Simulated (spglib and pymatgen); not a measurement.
Space group P6/mmm (No. 191); a = b = 5.5587 Å, c = 8.5252 Å, α = β = 90.00°, γ = 120.00°

```json
[
 {"atom": "Ho", "site": "2e", "symmetry": "6mm", "x": "0.0000", "y": "0.0000", "z": "0.2946"},
 {"atom": "B", "site": "2c", "symmetry": "-6m2", "x": "0.3333", "y": "0.6667", "z": "0.0000"},
 {"atom": "B", "site": "4h", "symmetry": "3m.", "x": "0.3333", "y": "0.6667", "z": "0.3324"},
 {"atom": "Rh", "site": "6i", "symmetry": "2mm", "x": "0.5000", "y": "0.5000", "z": "0.1643"},
 {"atom": "Rh", "site": "3g", "symmetry": "mmm", "x": "0.5000", "y": "0.5000", "z": "0.5000"}
]
```

### Question
Expand the sites to the full conventional cell.

### Answer
17 atoms, in fractional coordinates:

```
atom       x       y       z
----  ------  ------  ------
Ho    0.0000  0.0000  0.2946
Ho    0.0000  0.0000  0.7054
B     0.3333  0.6667  0.0000
B     0.6667  0.3333  0.0000
B     0.3333  0.6667  0.3324
B     0.3333  0.6667  0.6676
B     0.6667  0.3333  0.3324
B     0.6667  0.3333  0.6676
Rh    0.0000  0.5000  0.1643
Rh    0.0000  0.5000  0.8357
Rh    0.5000  0.0000  0.1643
Rh    0.5000  0.0000  0.8357
Rh    0.5000  0.5000  0.1643
Rh    0.5000  0.5000  0.8357
Rh    0.0000  0.5000  0.5000
Rh    0.5000  0.0000  0.5000
Rh    0.5000  0.5000  0.5000
```

Coordinates from mp-1224217 of the Materials Project (computed, not measured). By spglib and pymatgen, symprec 0.01 Å.
